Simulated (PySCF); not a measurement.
Gas-phase reaction: 2 SiSe + C = CSe2 + 2 Si

Method: PySCF energies (xtb for GFN2) plus ideal-gas RRHO corrections (1 bar). † marks an energy on the PBE0/def2-TZVP geometry and frequencies; other levels use their own. CCSD(T) freezes the core. 6-31G* has spherical d functions here. Open shells (unrestricted): C (multiplicity 3, electronic degeneracy 9), Si (multiplicity 3, electronic degeneracy 9); the rest are closed-shell singlets. GFN2 has no spin-polarisation term. Spin-orbit splitting is ignored; it lowers the true energy and changes the entropy of C, Si. B3LYP is the form with VWN-RPA correlation. Se: all electrons, no relativistic terms. CCSD(T) isn't extrapolated to the basis-set limit; its ΔH°(298 K) is 91.7 kJ in def2-SVP and 104.9 kJ in def2-TZVPP. The harmonic model lacks anharmonicity and excited electronic states, which grow with temperature; levels with a mode under 35 cm⁻¹ are left out.

ΔH° and ΔS° at 298 K: B3LYP/6-31G* 77 kJ, -30 J/K; B3LYP/def2-TZVP† 96 kJ, -30 J/K; BLYP/def2-TZVP† 79 kJ, -30 J/K; CCSD(T)/def2-SVP† 92 kJ, -30 J/K; GFN2-xTB 42 kJ, -27 J/K.

### Question
With the heat capacities included, give log10 K (1 bar) at 600, 800, 1000, 1800, 2000 K from B3LYP/6-31G*, B3LYP/def2-TZVP†, BLYP/def2-TZVP†, CCSD(T)/def2-SVP†, GFN2-xTB.

### Answer
| T (K) | B3LYP/6-31G* | B3LYP/def2-TZVP† | BLYP/def2-TZVP† | CCSD(T)/def2-SVP† | GFN2-xTB |
|---|---|---|---|---|---|
| 600 | -8.2 | -9.9 | -8.4 | -9.5 | -5.0 |
| 800 | -6.5 | -7.7 | -6.6 | -7.5 | -4.0 |
| 1000 | -5.5 | -6.5 | -5.6 | -6.2 | -3.4 |
| 1800 | -3.6 | -4.1 | -3.6 | -4.0 | -2.3 |
| 2000 | -3.3 | -3.8 | -3.3 | -3.7 | -2.2 |
